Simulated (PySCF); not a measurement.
Gas-phase reaction: 2 SiH3Br + H2 = 2 HBr + 2 SiH3

Energies from PySCF (xtb for GFN2), thermal terms from the rigid-rotor harmonic-oscillator model, ideal gas at 1 bar. Table values come from the NASA 1993 polynomials. After a fit of one offset per element over all species, the range-separated, M06-2X, PBE0/def2-QZVP and CCSD(T)/def2-TZVPP enthalpies, where run, lie to one side of the table for SiH3 (-20 kJ/mol): a fault of the table's entry, another state or a shared error of the levels is possible; this was not checked at source. † marks an energy on the PBE0/def2-TZVP geometry and frequencies; other levels use their own. MP2 and CCSD(T) freeze the core. 6-31G* has spherical d functions here. Open shells (unrestricted): SiH3 (multiplicity 2); the rest are closed-shell singlets. GFN2 has no spin-polarisation term. B3LYP is the form with VWN-RPA correlation. Br: all electrons, no relativistic terms. For this reaction the table lies outside the span of B3LYP, CCSD(T), M06-2X, MP2, PBE0, r2SCAN, ωB97M-V, ωB97X-V in their largest bases here; which side is off was not settled. MP2 isn't extrapolated to the basis-set limit. CCSD(T) isn't extrapolated to the basis-set limit. The table's entry may be an old estimate for SiH3Br, SiH3 (not checked at source).

```json
[
 {"level": "table", "ΔH°(298 K), kJ": "502.3"},
 {"level": "B3LYP/def2-TZVP†", "ΔH°(298 K), kJ": "448.7"},
 {"level": "BLYP/def2-TZVP†", "ΔH°(298 K), kJ": "[?]"},
 {"level": "CCSD(T)/def2-SVP†", "ΔH°(298 K), kJ": "421.7"},
 {"level": "CCSD(T)/def2-TZVPP†", "ΔH°(298 K), kJ": "459.2"},
 {"level": "GFN2-xTB", "ΔH°(298 K), kJ": "544.1"},
 {"level": "HF/6-31G*", "ΔH°(298 K), kJ": "[?]"},
 {"level": "HF/def2-TZVP†", "ΔH°(298 K), kJ": "394.9"},
 {"level": "M06-2X/def2-TZVP†", "ΔH°(298 K), kJ": "480.7"},
 {"level": "MP2/def2-SVP†", "ΔH°(298 K), kJ": "440.4"},
 {"level": "PBE/def2-SVP", "ΔH°(298 K), kJ": "[?]"},
 {"level": "PBE0/def2-SVP†", "ΔH°(298 K), kJ": "[?]"}
]
```

### Question
Some entries are withheld; supply them.

### Answer

- BLYP/def2-TZVP†, ΔH°(298 K), kJ: 434.7
- HF/6-31G*, ΔH°(298 K), kJ: 398.2
- PBE/def2-SVP, ΔH°(298 K), kJ: 430.2
- PBE0/def2-SVP†, ΔH°(298 K), kJ: 434.1
